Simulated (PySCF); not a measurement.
Gas-phase reaction: Si2O(OH)6 → H2SiO + Si(OH)4 + O2

Method: PySCF energies plus ideal-gas RRHO corrections (1 bar). † marks an energy on the PBE0/def2-TZVP geometry and frequencies. MP2 and CCSD(T) freeze the core. Open shells (unrestricted): O2 (multiplicity 3); the rest are closed-shell singlets. No R ln 2 is added for the mirror-image form of Si2O(OH)6. Si2O(OH)6, H2SiO: computed as isolated molecules; such fragments, hydroxides, amides, oligomers or adducts are transient or little studied in the gas. MP2 isn't extrapolated to the basis-set limit; its ΔH°(298 K) is 957.6 kJ in def2-SVP and 1034.9 kJ in def2-TZVPP. CCSD(T) isn't extrapolated to the basis-set limit. The harmonic model lacks anharmonicity and excited electronic states, which grow with temperature; levels with a mode under 35 cm⁻¹ are left out. Internal rotation in Si2O(OH)6, Si(OH)4 is treated as a harmonic vibration of one conformer, which makes the entropy rough. Warning, large T1 diagnostic: H2SiO (CCSD(T)/def2-SVP†).

```json
[
 {"level": "CCSD(T)/def2-SVP†", "ΔE electronic, kJ": "960", "ΔH°(298 K), kJ": "929", "ΔS°(298 K), J/K": "318", "ΔG°(1200 K), kJ": "563"},
 {"level": "M06-2X/def2-TZVP†", "ΔE electronic, kJ": "1077", "ΔH°(298 K), kJ": "1046", "ΔS°(298 K), J/K": "318", "ΔG°(1200 K), kJ": "680"},
 {"level": "MP2/def2-TZVPP†", "ΔE electronic, kJ": "1066", "ΔH°(298 K), kJ": "1035", "ΔS°(298 K), J/K": "318", "ΔG°(1200 K), kJ": "669"},
 {"level": "PBE/def2-TZVP†", "ΔE electronic, kJ": "940", "ΔH°(298 K), kJ": "909", "ΔS°(298 K), J/K": "318", "ΔG°(1200 K), kJ": "543"},
 {"level": "PBE0/def2-SVP†", "ΔE electronic, kJ": "970", "ΔH°(298 K), kJ": "939", "ΔS°(298 K), J/K": "318", "ΔG°(1200 K), kJ": "573"}
]
```
ΔH° is lowest at PBE/def2-TZVP† and highest at M06-2X/def2-TZVP†. No reference value is set beside these.
